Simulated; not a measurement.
# Phonon-limited resistivity of 1T YTe2 monolayer

How good a conductor is 1T YTe2 monolayer when only phonons scatter, and how much computing does the answer need?

Method: DFT PBEsol, scalar-relativistic, plane waves, PAW.

### 1. The starting structure

The cell holds 3 atoms: 1 Y and 2 Te. Its edges and angles: a = 3.700 Å, b = 3.700 Å, c = 16.600 Å, α = 90.0°, β = 90.0°, γ = 120.0°. Vacuum lies along c.

Structure file:

```
Y Te
1.0
     3.70000    0.00000    0.00000
    -1.85000    3.20429    0.00000
     0.00000    0.00000   16.60000
Y Te
1 2
Direct
  0.00000 0.00000 0.50000
  0.33333 0.66667 0.60843
  0.66667 0.33333 0.39157
```

### 2. Rough relaxation

The start is far from rest, so a relaxation with loose thresholds does the first part.

The input, input.yaml:

```yaml
crystal:
  lattice:
    - [3.7, 0.0, 0.0]
    - [-1.85, 3.20429, 0.0]
    - [0.0, 0.0, 16.6]
  atoms:
    - { symbol: "Y", position: [0.0, 0.0, 0.5] }
    - { symbol: Te, position: [0.33333333, 0.66666667, 0.60843373] }
    - { symbol: Te, position: [0.66666667, 0.33333333, 0.39156627] }
  periodic: [true, true, false]
kpoints:
  mp_grid: { grid: [6, 6, 1] }
hamiltonian:
  xc: pbesol
scf:
  occupations: { method: gaussian, width: 0.1 }
output:
  forces: true
  stress: true
  eigenvalues: true
relax:
  adjacent_minimum: "off"
  f_tol: 0.05
  max_steps: 80
  cell: { stress_2d_tol: 0.02 }
```

Started as:

```console
$ dft run input.yaml --threads 4 --pin off --max-ram 16384MiB --backend cpu --events-out ev --progress --plain --runs-dir out
```

Numbers of over 12 decimals in the logs are rounded to 6 here.

Output:

```text
Warning: crystal.periodic: the lattice vector that does not repeat stood 0.000° off the slab's normal, 16.600 Å along it as the deck builds it. The run solves the slab on a vector along the normal, 31.000 Å long, with every atom where it was (on the deck's vector they left 13.00 Å outside them, and the widest stretch free of ions among them is 1.80 Å). A fractional position that the run reports is one of the run's ce [...]
The last accepted step is kept in <dir> (removed where the run ends without a failure and the disk answers)
crystal.periodic: the lattice vector that does not repeat stood 0.000° off the slab's normal, 16.600 Å along it as the deck builds it. The run solves the slab on a vector along the normal, 31.000 Å long, with every atom where it was (on the deck's vector they left 13.00 Å outside them, and the widest stretch free of ions among them is 1.80 Å). A fractional position that the run reports is one of the run's cell, which [...]
Engine: dft, aarch64-unknown-linux-gnu
Pseudopotentials: kind: paw
Pseudopotential: Y, paw, valence charge 11, recommended cutoff 420 eV (normal), Y.paw
Pseudopotential: Te, paw, valence charge 16, recommended cutoff 420 eV (normal), Te.paw
Functional definition: PBEsol
  exchange = pbesol_x
  correlation = pbesol_c
Crystal: 3 atoms, lattice volume = 367.532 Å³
Basis set: ecut = 420 eV, 7219 PW (Γ), exchange–correlation on 50×50×432 points (8 copies of the dense FFT grid, shifted against one another)
Bands: 26, of which v1, the nominal top of the filled ones, is band 22 counted from 1 (21 counted from 0)
Symmetry: 12 space group operations
Space group: P-3m1 (ITA 164), of the structure as read, at distance tolerance 7.2e-5 Å
k-points: 7 of 36
Non-local potential: Y, projectors of the file, l = 0: 3, l = 1: 2, l = 2: 2, l = 3: 1
Non-local potential: Te, projectors of the file, l = 0: 2, l = 1: 2, l = 2: 2, l = 3: 2
PAW form: soft (Blöchl's): semilocal exchange-correlation on the pseudo side does not see the compensation charge
PAW frozen core: Y, regenerated for the run's functional, and the local potential with it (the file was generated under x = pbe(κ = 0.804, μ = 0.219515), c = pbe(β = 0.066725))
PAW frozen core: Te, regenerated for the run's functional, and the local potential with it (the file was generated under x = pbe(κ = 0.804, μ = 0.219515), c = pbe(β = 0.066725))
PAW one-centre angular grid: Y, 590 points (default); XC on 64 Gauss nodes
PAW one-centre angular grid: Te, 590 points (default); XC on 64 Gauss nodes
Initial density: superposition of atomic densities (neutral atoms: chi_scale 0, normalization atom), corrected by the library's trained network
Initial wavefunctions: pseudopotential atomic-orbital guess
Functional: x = pbesol(κ = 0.804, μ = 0.123457), c = pbesol(β = 0.046)
SCF iter   1: F=—  HF=-17599.863177 eV  |F-HF|=—  |Δ(HF+E_count)|=         —  Δρ=1.54e-3  dr2=1.41e-2  ethr=1.77e-3  ⟨swp⟩=14.3  Hψ=1289  notcnv=0
preconditioner: auto → LDOS  [insulator: Δε(μ)=0.315 eV  Ē_g=7.696 eV  σ=0.100 eV  W_gap=0.84  n_scr=18 (ndim 8)  ℏωp=7.5 eV  f_vac=0.749  D(μ)=1.27/eV (n_scr^D=6)  ε∞_Penn≈2.0  β→1.0]
SCF iter   2: F=—  HF=-17599.863952 eV  |F-HF|=—  |Δ(HF+E_count)|=   7.74e-4  Δρ=7.08e-4  dr2=3.88e-3  ethr=3.27e-5  ⟨swp⟩=3.3  Hψ=465  notcnv=0  defer=2
SCF iter   3: F=—  HF=-17599.862727 eV  |F-HF|=—  |Δ(HF+E_count)|=   1.23e-3  Δρ=1.90e-4  dr2=4.83e-4  ethr=9.01e-6  ⟨swp⟩=3.0  Hψ=380  notcnv=0  defer=2
SCF iter   4: F=—  HF=-17599.862692 eV  |F-HF|=—  |Δ(HF+E_count)|=   3.46e-5  Δρ=7.46e-5  dr2=3.80e-5  ethr=1.12e-6  ⟨swp⟩=3.3  Hψ=306  notcnv=0  defer=2
SCF iter   5: F=—  HF=-17599.862750 eV  |F-HF|=—  |Δ(HF+E_count)|=   5.83e-5  Δρ=1.27e-5  dr2=6.05e-7  ethr=8.84e-8  ⟨swp⟩=3.0  Hψ=379  notcnv=0  defer=2
SCF iter   6: F=-17599.862751 eV  HF=-17599.862751 eV  |F-HF|=1.57e-7  |Δ(HF+E_count)|=   1.08e-6  Δρ=3.25e-6  dr2=5.61e-8  ethr=2.33e-10  ⟨swp⟩=18.0  Hψ=1297  notcnv=0
SCF 1 converged in 6 iterations: F = -17599.862751 eV  dr2 = 5.61e-8
  greatest PAW one-centre occupation: 0.998 electrons in one spin orbital (limit 2), on the Te atom at site 2 (counted from 0), in its partial waves of l = 2
relax step   1: F+E_penalty+E_count = -17599.86275138 eV  Δ(F+E_penalty+E_count) = +0.000e0 eV  max|allowed force component| = 2.647e0 eV/Å  Δτ_max = 0.0000 Å  P = +11.641 N/m  Ω = 367.532 Å³  fix = [c, alpha, beta]  reactions: c +0.000 N/m  (6 SCF iters, dr2 threshold 1.00e-7 eV, accepted)
Crystal: 3 atoms, lattice volume = 376.971 Å³
Basis set: ecut = 420 eV, 7399 PW (Γ), exchange–correlation on 50×50×432 points (8 copies of the dense FFT grid, shifted against one another)
Initial density: handed on by an earlier stage of this run
Initial wavefunctions: those handed on with the density
iter 1 solved again at ethr=1.42e-3 eV; its pass at ethr=3.10e-3 eV (dr2=6.11e-1 eV) is discarded
SCF iter   1: F=—  HF=-17600.732794 eV  |F-HF|=—  |Δ(HF+E_count)|=         —  Δρ=5.51e-3  dr2=6.10e-1  ethr=1.42e-3  ⟨swp⟩=1.6  Hψ=1369  notcnv=0
preconditioner: auto → LDOS  [insulator: Δε(μ)=0.131 eV  Ē_g=7.527 eV  σ=0.100 eV  W_gap=0.54  n_scr=18 (ndim 8)  ℏωp=7.4 eV  f_vac=0.736  D(μ)=1.44/eV (n_scr^D=8)  ε∞_Penn≈2.0  β→1.0]
SCF iter   2: F=—  HF=-17600.704041 eV  |F-HF|=—  |Δ(HF+E_count)|=   2.88e-2  Δρ=3.93e-3  dr2=5.03e-1  ethr=1.42e-3  ⟨swp⟩=4.6  Hψ=384  notcnv=0
SCF iter   3: F=—  HF=-17600.627006 eV  |F-HF|=—  |Δ(HF+E_count)|=   7.70e-2  Δρ=1.06e-3  dr2=4.56e-3  ethr=1.17e-3  ⟨swp⟩=3.7  Hψ=327  notcnv=0  defer=2
SCF iter   4: F=—  HF=-17600.625030 eV  |F-HF|=—  |Δ(HF+E_count)|=   1.98e-3  Δρ=2.94e-4  dr2=3.07e-4  ethr=1.06e-5  ⟨swp⟩=3.4  Hψ=381  notcnv=0  defer=2
SCF iter   5: F=—  HF=-17600.625039 eV  |F-HF|=—  |Δ(HF+E_count)|=   9.36e-6  Δρ=5.46e-5  dr2=6.74e-6  ethr=7.14e-7  ⟨swp⟩=3.3  Hψ=389  notcnv=0  defer=2
SCF iter   6: F=—  HF=-17600.625120 eV  |F-HF|=—  |Δ(HF+E_count)|=   8.09e-5  Δρ=1.08e-5  dr2=5.11e-7  ethr=1.57e-8  ⟨swp⟩=4.0  Hψ=430  notcnv=0  defer=2
iter 7 did not close the SCF: its close was put off until two iterations running show no level that it waits for move by more than its bar (scf_convergence_deferred on its scf_iter line)
SCF iter   7: F=-17600.625120 eV  HF=-17600.625120 eV  |F-HF|=5.76e-8  |Δ(HF+E_count)|=   1.33e-7  Δρ=2.49e-6  dr2=1.96e-8  ethr=6.98e-10  ⟨swp⟩=14.1  Hψ=1057  notcnv=0
iter 8 did not close the SCF: its close was put off until two iterations running show no level that it waits for move by more than its bar (scf_convergence_deferred on its scf_iter line)
[...]
SCF iter   2: F=—  HF=-17600.852393 eV  |F-HF|=—  |Δ(HF+E_count)|=   3.47e-3  Δρ=2.55e-3  dr2=1.68e-1  ethr=3.50e-4  ⟨swp⟩=4.0  Hψ=433  notcnv=0
SCF iter   3: F=—  HF=-17600.824860 eV  |F-HF|=—  |Δ(HF+E_count)|=   2.75e-2  Δρ=4.74e-4  dr2=5.06e-3  ethr=3.50e-4  ⟨swp⟩=3.1  Hψ=296  notcnv=0  defer=1
SCF iter   4: F=—  HF=-17600.824186 eV  |F-HF|=—  |Δ(HF+E_count)|=   6.74e-4  Δρ=8.22e-5  dr2=1.68e-5  ethr=1.18e-5  ⟨swp⟩=2.9  Hψ=305  notcnv=0  defer=1
SCF iter   5: F=—  HF=-17600.824253 eV  |F-HF|=—  |Δ(HF+E_count)|=   6.67e-5  Δρ=3.68e-5  dr2=5.53e-6  ethr=3.92e-8  ⟨swp⟩=3.9  Hψ=406  notcnv=0  defer=1
iter 6 did not close the SCF: its close was put off until two iterations running show no level that it waits for move by more than its bar (scf_convergence_deferred on its scf_iter line)
SCF iter   6: F=-17600.824251 eV  HF=-17600.824251 eV  |F-HF|=1.52e-7  |Δ(HF+E_count)|=   1.65e-6  Δρ=2.96e-6  dr2=2.72e-8  ethr=6.98e-10  ⟨swp⟩=12.9  Hψ=1285  notcnv=0
iter 7 did not close the SCF: its close was put off until two iterations running show no level that it waits for move by more than its bar (scf_convergence_deferred on its scf_iter line)
SCF iter   7: F=-17600.824251 eV  HF=-17600.824251 eV  |F-HF|=8.30e-9  |Δ(HF+E_count)|=   1.53e-7  Δρ=9.75e-7  dr2=3.30e-9  ethr=6.34e-11  ⟨swp⟩=2.7  Hψ=696  notcnv=0
SCF iter   8: F=-17600.824251 eV  HF=-17600.824251 eV  |F-HF|=1.70e-9  |Δ(HF+E_count)|=   8.17e-9  Δρ=1.55e-7  dr2=1.37e-10  ethr=7.68e-12  ⟨swp⟩=2.9  Hψ=639  notcnv=0
SCF 3 converged in 8 iterations: F = -17600.824251 eV  dr2 = 1.37e-10
relax step   3: F+E_penalty+E_count = -17600.82425134 eV  Δ(F+E_penalty+E_count) = -1.991e-1 eV  max|allowed force component| = 1.597e-1 eV/Å  Δτ_max = 0.0111 Å  P = +1.517 N/m  Ω = 408.569 Å³  energy of the carried Pulay correction = -1.253e-3 eV  fix = [c, alpha, beta]  reactions: c +0.000 N/m  (8 SCF iters, dr2 threshold 3.00e-7 eV, accepted)
[...]
relax step   4: F+E_penalty+E_count = -17600.84756217 eV  Δ(F+E_penalty+E_count) = -2.331e-2 eV  max|allowed force component| = 2.601e-2 eV/Å  Δτ_max = 0.0107 Å  P = +0.248 N/m  Ω = 423.291 Å³  energy of the carried Pulay correction = -1.652e-3 eV  fix = [c, alpha, beta]  reactions: c +0.000 N/m  (6 SCF iters, dr2 threshold 3.00e-7 eV, accepted)
[...]
relax step   5: F+E_penalty+E_count = -17600.84820908 eV  Δ(F+E_penalty+E_count) = -6.469e-4 eV  max|allowed force component| = 1.466e-3 eV/Å  Δτ_max = 0.0022 Å  P = +0.015 N/m  Ω = 426.276 Å³  energy of the carried Pulay correction = -1.730e-3 eV  fix = [c, alpha, beta]  reactions: c +0.000 N/m  (5 SCF iters, dr2 threshold 8.30e-8 eV, accepted)
Basis set: ecut = 420 eV, 8419 PW (Γ), exchange–correlation on 54×54×432 points (8 copies of the dense FFT grid, shifted against one another)
Initial wavefunctions: pseudopotential atomic-orbital guess (no wavefunctions were taken with the density)
iter 1 solved again at ethr=2.01e-7 eV; its pass at ethr=3.10e-3 eV (dr2=8.65e-5 eV) is discarded
SCF iter   1: F=—  HF=-17600.845140 eV  |F-HF|=—  |Δ(HF+E_count)|=         —  Δρ=1.79e-4  dr2=4.28e-6  ethr=2.01e-7  ⟨swp⟩=6.0  Hψ=1828  notcnv=0
preconditioner: auto → LDOS  [insulator: Δε(μ)=0.231 eV  Ē_g=7.019 eV  σ=0.100 eV  W_gap=0.83  n_scr=36 (ndim 8)  ℏωp=7.0 eV  f_vac=0.740  D(μ)=1.41/eV (n_scr^D=6)  ε∞_Penn≈2.0  β→1.0]
SCF iter   2: F=—  HF=-17600.849609 eV  |F-HF|=—  |Δ(HF+E_count)|=   4.47e-3  Δρ=1.33e-5  dr2=1.01e-6  ethr=9.95e-9  ⟨swp⟩=3.9  Hψ=402  notcnv=0
SCF iter   3: F=—  HF=-17600.849599 eV  |F-HF|=—  |Δ(HF+E_count)|=   9.79e-6  Δρ=5.08e-6  dr2=1.07e-7  ethr=2.35e-9  ⟨swp⟩=3.0  Hψ=370  notcnv=0
SCF iter   4: F=—  HF=-17600.849608 eV  |F-HF|=—  |Δ(HF+E_count)|=   8.80e-6  Δρ=1.08e-6  dr2=3.05e-8  ethr=2.49e-10  ⟨swp⟩=3.0  Hψ=371  notcnv=0
SCF iter   5: F=—  HF=-17600.849608 eV  |F-HF|=—  |Δ(HF+E_count)|=   3.83e-7  Δρ=4.52e-7  dr2=1.95e-9  ethr=7.10e-11  ⟨swp⟩=3.1  Hψ=281  notcnv=0
SCF iter   6: F=—  HF=-17600.849608 eV  |F-HF|=—  |Δ(HF+E_count)|=   6.27e-8  Δρ=1.11e-7  dr2=7.11e-11  ethr=4.53e-12  ⟨swp⟩=3.3  Hψ=368  notcnv=0
SCF iter   7: F=—  HF=-17600.849608 eV  |F-HF|=—  |Δ(HF+E_count)|=   8.56e-9  Δρ=2.97e-8  dr2=7.96e-12  ethr=1.00e-12  ⟨swp⟩=2.0  Hψ=265  notcnv=0
SCF iter   8: F=-17600.849608 eV  HF=-17600.849608 eV  |F-HF|=4.37e-11  |Δ(HF+E_count)|=   1.59e-9  Δρ=5.18e-9  dr2=1.95e-13  ethr=1.00e-12  ⟨swp⟩=12.7  Hψ=1095  notcnv=0
SCF 6 converged in 8 iterations: F = -17600.849608 eV  dr2 = 1.95e-13
relax step   6: F+E_penalty+E_count = -17600.84960817 eV  Δ(F+E_penalty+E_count) = -1.399e-3 eV  max|allowed force component| = 1.421e-3 eV/Å  Δτ_max = 0.0000 Å  P = +0.018 N/m  Ω = 426.276 Å³  fix = [c, alpha, beta]  reactions: c +0.000 N/m  stress off target by 1.84e-2 N/m on what of the cell is left free  SCF on the basis re-selected at this cell (its energy is not comparable with the rows above)  (8 SCF iters)
basis re-selected at this cell: Δ(F+E_penalty+E_count) = -1.399e-3 eV, ΔP = +0.003 N/m vs the last step (what re-selecting the basis moved, of the pressure what is left beyond the Pulay correction that the steps carried, after the strain that the cell walked since its last selection, with what the two solves' SCF thresholds leave and, on support functions, any second-order correction that the steps lacked; it is no measure of the basis error at this ecutwfc). The dense FFT grid was sized anew with the basis: this SCF ran on 27×27×216 points, the steps before it on 25×25×216, so part of this shift can come from that change (see relax.cell in the input reference). [rest of the remark cut]
SCF converged after 8 iterations
Free energy (F): -17600.849608 eV
Harris-Foulkes:  -17600.849608 eV  (|F-HF|=4.37e-11)
Internal energy: -17600.842554 eV  (E = F + TS)
E sigma→0 (E₀):  -17600.846081 eV
Entropy (-TS):   -0.007054 eV (-2.351 meV/atom)
Fermi energy:    -5.866574 eV
--- Per-component energies (eV) ---
  E_band       = -1228.806676
  E_kinetic    = 667.643989
  E_local      = -72634.667847  (includes V_loc(G=0)·N_el)
  E_nonlocal   = -563.928177
  E_hartree    = 36262.533888
  E_xc         = -418.919817
  E_vxc        = -407.058595  (∫ρ·V_xc dr)
  E_paw        = -11943.270253  (= ΣΔE_a)
  E_vpaw       = -815.863395  (= ΣTr[D̂ρ^β])
  E_aug_tail   = -0.000384  (compensation charges beyond the density's cutoff)
  E_ewald      = 31028.867644
  E_core_change = 0.898403  (= ΣΔE_core)
  E_smearing   = -0.007054  (= −TS)
  E_closure    = 0.000000  (closes the sum)
  Σ components = -17600.849608   (vs F -17600.849608, Δ=0.00e0)
--- Forces (eV/Å), atoms counted from 1 ---
  atom   1  Y      0.00000000     0.00000000     0.00000000
  atom   2  Te     0.00000000    -0.00000000     0.00142104
  atom   3  Te    -0.00000000     0.00000000    -0.00142104
  max |Σ_I F_I| component: 0.00e0 eV/Å
--- 2D stress c σ (N/m, compression-positive) ---
        0.018361       0.000000      -0.000000
        0.000000       0.018361      -0.000000
       -0.000000      -0.000000       0.000000
  P = ½ c Tr σ = 0.0184 N/m
--- Band table (eV; the first three rows and the last of 7) ---
  k-point 0: bands = [... 18 lower, -6.0826, -6.0826, -4.6129, -4.6129, -3.4835, -2.8834, -2.8834, -0.9043]
  k-point 1: bands = [... 18 lower, -6.2471, -6.1082, -6.0165, -5.1445, -3.5149, -2.7643, -2.3286, -1.3704]
  k-point 2: bands = [... 18 lower, -7.5113, -6.4711, -6.3608, -5.6005, -4.1549, -2.0496, -1.5550, -0.7411]
  k-point 6: bands = [... 18 lower, -8.1159, -7.2810, -6.8759, -6.8759, -2.4125, -2.4125, -1.8876, -0.4189]
--- Relaxed structure (5 steps of the walk, 5 accepted, 1 SCFs on fresh bases) ---
  F+E_penalty+E_count = -17600.84960817 eV   max|allowed force component| = 1.421e-3 eV/Å   (the final SCF, on the basis selected at the relaxed cell)
  cell:  # Å, volume = 426.2762 Å³
    - [3.984734, 0.0, 0]
    - [-1.992367, 3.450881, 0]
    - [0, 0, 30.999999672]
  atoms:
    - { symbol: Y, position: [0, 0, 0.267742] }
    - { symbol: Te, position: [0.333333, 0.666667, 0.331260] }
    - { symbol: Te, position: [0.666667, 0.333333, 0.204224] }
```

Elapsed: 10 s, on 4 threads of Arm Neoverse V1, shared host; peak memory 0.76 GiB.

Step by step:

```csv
step,energy less that of the first step (eV),largest force component (eV/Å),volume (Å³)
1,0.0000,2.6472,367.53
2,-0.7624,0.6224,376.97
3,-0.9615,0.1597,408.57
4,-0.9848,0.0260,423.29
5,-0.9855,0.0015,426.28
6*,-0.9869,0.0014,426.28
```

Relaxation steps marked * repeat the geometry before them on a plane-wave basis chosen anew for their cell, so energy and pressure can jump there.

Forces are held to the 12 operations that the run works with; a distortion that breaks them can't arise in this run.

```csv
cell as run,before,after,change
a (Å),3.700,3.985,+7.7 %
b (Å),3.700,3.985,+7.7 %
```

The atoms that moved most (Å, along periodic axes as changes of fractional coordinates times the final cell, across vacuum about the mean position):

```csv
atom,dx,dy,dz,length
Te2,0.000,0.000,0.169,0.169
Te3,0.000,0.000,-0.169,0.169
```

The relaxed structure:

```xyz
3
Lattice="3.9847 0.0000 0.0000 -1.9924 3.4509 0.0000 0.0000 0.0000 31.0000" Properties=species:S:1:pos:R:3
Y     0.0000    0.0000    8.3000
Te    0.0000    2.3006   10.2691
Te    1.9924    1.1503    6.3309
```

This step gave:

```yaml
metallic_on_mesh: yes
gap_on_the_k_mesh: 0 eV
```

The relaxation ends with a largest force component of 0.0014 eV/Å.

### 3. Relaxation

Lattice constant and positions set the bands and the force constants, so the cell is relaxed first.

input.yaml, the sections that differ from step 2:

```yaml
crystal:
  lattice:
    - [3.9847342071, 0.0, 0.0]
    - [-1.9923671035, 3.4508810506, 0.0]
    - [0.0, 0.0, 30.999999672]
  atoms:
    - { symbol: "Y", position: [0.0, 0.0, 0.2677419383] }
    - { symbol: Te, position: [0.3333333333, 0.6666666667, 0.3312596841] }
    - { symbol: Te, position: [0.6666666667, 0.3333333333, 0.2042241925] }
  periodic: [true, true, false]
kpoints:
  mp_grid: { grid: [9, 9, 1] }
relax:
  adjacent_minimum: "off"
  f_tol: 0.005
  max_steps: 80
  cell: { stress_2d_tol: 0.02 }
# hamiltonian, scf, output: as in step 2
```

Output:

```text
[the first part of the log is left out]
  E_paw        = -11943.307664  (= ΣΔE_a)
  E_vpaw       = -815.926341  (= ΣTr[D̂ρ^β])
  E_aug_tail   = -0.000371  (compensation charges beyond the density's cutoff)
  E_ewald      = 30984.651100
  E_core_change = 0.898403  (= ΣΔE_core)
  E_smearing   = -0.006913  (= −TS)
  E_closure    = -0.000000  (closes the sum)
  Σ components = -17600.835181   (vs F -17600.835181, Δ=0.00e0)
--- Forces (eV/Å), atoms counted from 1 ---
  atom   1  Y     -0.00000000    -0.00000000     0.00000000
[...]
-0.000000       0.017411      -0.000000
        0.000000      -0.000000       0.000000
  P = ½ c Tr σ = 0.0174 N/m
--- Band table (eV; the first three rows and the last of 12) ---
[...]
--- Relaxed structure (2 steps of the walk, 2 accepted, 1 SCFs on fresh bases) ---
[...]
cell:  # Å, volume = 426.8678 Å³
    - [3.987499, -2.888759340577441e-11, 0]
    - [-1.993749, 3.453275, 0]
    - [0, 0, 30.999999672]
  atoms:
    - { symbol: Y, position: [0, 0, 0.2677419383] }
    - { symbol: Te, position: [0.333333, 0.666667, 0.331245] }
    - { symbol: Te, position: [0.666667, 0.333333, 0.204239] }
```

Wall time 7.8 s (4 threads); peak memory 0.81 GiB.

Little changed from the start: no atom moved by 0.005 Å and no cell edge by 0.1 %.

### 4. Relaxing tightly for phonons

Residual forces and stress shift phonon frequencies, so the cell is relaxed again, with tight thresholds and the mesh and smearing of this input.

The input, input.yaml:

```yaml
crystal:
  lattice:
    - [3.9874987131, 0.0, 0.0]
    - [-1.9937493565, 3.4532751831, 0.0]
    - [0.0, 0.0, 30.999999672]
  atoms:
    - { symbol: "Y", position: [0.0, 0.0, 0.2677419383] }
    - { symbol: Te, position: [0.3333333333, 0.6666666667, 0.3312453385] }
    - { symbol: Te, position: [0.6666666667, 0.3333333333, 0.2042385381] }
  periodic: [true, true, false]
kpoints:
  mp_grid: { grid: [9, 9, 1] }
hamiltonian:
  xc: pbesol
scf:
  occupations: { method: methfessel_paxton, width: 0.2 }
output:
  forces: true
  stress: true
  eigenvalues: true
relax:
  adjacent_minimum: "off"
  f_tol: 0.001
  max_steps: 60
  cell: { stress_2d_tol: 0.002 }
```

Output:

```text
[the first part of the log is left out]
  E_paw        = -11943.307486  (= ΣΔE_a)
  E_vpaw       = -815.925813  (= ΣTr[D̂ρ^β])
  E_aug_tail   = -0.000368  (compensation charges beyond the density's cutoff)
  E_ewald      = 30974.165672
  E_core_change = 0.898403  (= ΣΔE_core)
  E_smearing   = 0.009248  (= −TS)
  E_closure    = -0.000000  (closes the sum)
  Σ components = -17600.828779   (vs F -17600.828779, Δ=0.00e0)
--- Forces (eV/Å), atoms counted from 1 ---
  atom   1  Y     -0.00000000    -0.00000000     0.00000000
[...]
-0.000000       0.001150      -0.000000
       -0.000000      -0.000000       0.000000
  P = ½ c Tr σ = 0.0011 N/m
--- Band table (eV; the first three rows and the last of 12) ---
[...]
--- Relaxed structure (4 steps of the walk, 4 accepted, 1 SCFs on fresh bases) ---
[...]
cell:  # Å, volume = 427.0827 Å³
    - [3.988502, -2.8874748952027942e-11, 0]
    - [-1.994251, 3.454144, 0]
    - [0, 0, 30.999999672]
  atoms:
    - { symbol: Y, position: [0, 0, 0.2677419383] }
    - { symbol: Te, position: [0.333333, 0.666667, 0.331208] }
    - { symbol: Te, position: [0.666667, 0.333333, 0.204276] }
```

Run time: 13 s. Hardware: 4 threads; peak memory 0.81 GiB.

Little changed from the start: no atom moved by 0.005 Å and no cell edge by 0.1 %.

(Continued in part 2 of 4.)

[Logs are printed without paths, hosts, clocks, repeated set-up lines and the standing remarks that a program may print on its own settings, such as how far it seeks lower states.]

[Hosts, paths, dates, database ids (printed as entryN), source tags and the programs' standing remarks are cut or masked in the printed files.]
